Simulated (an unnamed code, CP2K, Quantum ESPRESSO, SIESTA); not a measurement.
**Code comparison for ScHO2 (P1, 4 atoms in the cell)**

Self-consistent single point.

```xyz
4
Lattice="1.6166 0.9333 4.5309 -1.6166 0.9333 4.5309 0.0000 -1.8667 4.5309" Properties=species:S:1:pos:R:3 pbc="T T T"
Sc     0.0785     0.1737     0.1686
H     -0.0365    -0.0091     6.7056
O      0.0039    -0.0799     7.9255
O     -0.0459    -0.0847     5.5894
```

Shared settings, as the unnamed code writes them: kpoints.mp_grid.grid = 8 8 8; scf.occupations.method = fixed. Potentials and cutoffs stand in the table.

```
code                                                                                                                                      model  pressure (GPa)  largest force (eV/Å)  gap on the mesh (eV)       cutoff
----------------  -----------------------------------------------------------------------------------------------------------------------------  --------------  --------------------  --------------------  -----------
unnamed                                                                                                         PBEsol, PAW files made with PBE            1.65                 4.772                 3.325      default
CP2K                                                                 PBEsol, GPW, DZVP-MOLOPT-SR-GTH basis, GTH-PBE potentials (GTH_POTENTIALS)            2.97                 4.950                 3.297  grid 600 Ry
Quantum ESPRESSO                                                                           PBEsol, SSSP 1.1.2 efficiency (PBE) pseudopotentials            2.39                 4.862                 3.352        60 Ry
SIESTA            GGA PBEsol, numerical atomic orbitals DZP, PseudoDojo PBEsol standard norm-conserving potentials (rewritten from UPF to PSML)            1.32                 5.038                 3.180  grid 350 Ry
```

Size of the force on each atom (eV/Å): Sizes of forces hide their directions.

| code | Sc1 | H2 | O3 | O4 |
|---|---|---|---|---|
| unnamed code | 4.772 | 1.894 | 2.514 | 2.614 |
| CP2K | 4.950 | 1.998 | 2.537 | 2.725 |
| Quantum ESPRESSO | 4.862 | 1.909 | 2.484 | 2.694 |
| SIESTA | 5.038 | 2.026 | 2.689 | 2.756 |

Gaps are read on the mesh.

The spread over the programs that give each value: pressure within 1.65 GPa; largest force within 0.266 eV/Å; gap on the mesh within 0.172 eV.

CP2K and SIESTA use small atom-centred bases, whose incompleteness enters pressures, forces and empty levels differently from a plane-wave cutoff. The unnamed code's pressure is given at a fixed set of plane waves, as the other plane-wave codes print theirs; with its correction for the finite basis it is 2.03 GPa (the shift of 0.38 GPa shows how far the cutoff is from converged). In the gap, SIESTA (by 0.158) lies more than 0.12 eV from the median of the plane-wave programs. In the force vectors, CP2K (by 0.134) and SIESTA (by 0.222) lie more than 0.08 eV/Å from the median of the plane-wave programs.

The starting cell comes from a database of computed structures (which also holds hypothetical and non-ambient phases and stackings), without a prior relaxation at this level. Its atoms were displaced at random from the sites of space group no. 166.

Keys are those of the unnamed code.
